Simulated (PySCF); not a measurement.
C4H2O4. Atoms are numbered in the order given.

```xyz
10

O     -1.6166    -1.6899     0.0000
C     -0.8443    -0.7681     0.0000
C      0.6394    -0.6648     0.0000
O      1.6116    -1.5665     0.0000
C      0.6372     0.7159     0.0000
O      1.5516     1.6690     0.0000
C     -0.8650     0.7963     0.0000
O     -1.6790     1.6739     0.0000
H      1.2125    -2.4528     0.0000
H      2.4425     1.2844     0.0000
```
Charge 0, spin multiplicity 1.

The structure is a stationary point at B3LYP-D3(BJ)/def2-SVP. The values are those of a single conformer.

Calculation: PBE/pcSseg-1 run with PySCF.

GIAO shieldings, no solvent; atoms listed in one row are averaged. δ = σ(ref) − σ: ¹⁷O against H2O (σ = 334.3 ppm); ¹³C against TMS (σ = 182.0 ppm); ¹H against TMS (σ = 31.49 ppm), references at their B3LYP-D3(BJ)/def2-TZVP geometries, non-relativistic.

Computed chemical shifts:
```json
[
 {"nucleus": "¹⁷O", "atoms": "O8", "count": "1", "δ (ppm)": "557.7"},
 {"nucleus": "¹⁷O", "atoms": "O1", "count": "1", "δ (ppm)": "536.7"},
 {"nucleus": "¹⁷O", "atoms": "O6", "count": "1", "δ (ppm)": "162.0"},
 {"nucleus": "¹⁷O", "atoms": "O4", "count": "1", "δ (ppm)": "138.6"},
 {"nucleus": "¹³C", "atoms": "C2", "count": "1", "δ (ppm)": "195.7"},
 {"nucleus": "¹³C", "atoms": "C5", "count": "1", "δ (ppm)": "192.7"},
 {"nucleus": "¹³C", "atoms": "C7", "count": "1", "δ (ppm)": "189.8"},
 {"nucleus": "¹³C", "atoms": "C3", "count": "1", "δ (ppm)": "189.0"},
 {"nucleus": "¹H", "atoms": "H9", "count": "1", "δ (ppm)": "6.14"},
 {"nucleus": "¹H", "atoms": "H10", "count": "1", "δ (ppm)": "5.90"}
]
```
